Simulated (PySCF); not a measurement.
Gas-phase reaction: Si2H5 + 3 SiCl3 ⇌ 2 SiH + 3 SiHCl3

Energies from PySCF (xtb for GFN2), thermal terms from the rigid-rotor harmonic-oscillator model, ideal gas at 1 bar. † marks an energy on the PBE0/def2-TZVP geometry and frequencies; other levels use their own. 6-31G* has spherical d functions here. Open shells (unrestricted): Si2H5 (multiplicity 2), SiCl3 (multiplicity 2), SiH (multiplicity 2); the rest are closed-shell singlets. GFN2 has no spin-polarisation term. Spin-orbit splitting is ignored; it lowers the true energy and changes the entropy of SiH. B3LYP is the form with VWN-RPA correlation. Si2H5: computed as isolated molecules; such fragments, hydroxides, amides, oligomers or adducts are transient or little studied in the gas.

HF/6-31G* gives ΔH°(298 K) = 12 kJ.

### Question
What do B3LYP/def2-TZVP†, GFN2-xTB, ωB97X-V/def2-TZVP† give?

### Answer
B3LYP/def2-TZVP†: 35 kJ; GFN2-xTB: -25 kJ; ωB97X-V/def2-TZVP†: 23 kJ. For scale, ΔH°(298 K) is 12 kJ at this level, -4 kJ at ωB97M-V/def2-TZVP†, and runs from -25 to 107 kJ over the 20 levels computed († marks an energy on the PBE0/def2-TZVP geometry).
